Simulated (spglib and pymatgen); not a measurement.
## EuIn$_{3}$ in Pm-3m

Space group Pm-3m (No. 221); a = b = c = 4.7185 Å, α = β = γ = 90.00°

```csv
atom,site,symmetry,x,y,z
Eu,1a,m-3m,0.0000,0.0000,0.0000
In,3c,4/mm.m,0.0000,0.5000,0.5000
```

The cell is strained by -3 % along [110]; perpendicular directions and fractional coordinates are kept.

What space group results, and how do the sites split?

Orthorhombic, point group mmm (order 8, from 48), Pearson symbol oS8. Sites in one of the equivalent settings:

Space group Cmmm (No. 65); a = 6.4728 Å, b = 6.6730 Å, c = 4.7185 Å, α = β = γ = 90.00°

| atom | site | symmetry | x | y | z |
|---|---|---|---|---|---|
| Eu | 2a | mmm | 0.0000 | 0.0000 | 0.0000 |
| In | 4f | ..2/m | 0.2500 | 0.2500 | 0.5000 |
| In | 2b | mmm | 0.0000 | 0.5000 | 0.0000 |

Structure: Materials Project mp-1184378, relaxed with DFT. By spglib and pymatgen, symprec 0.01 Å.
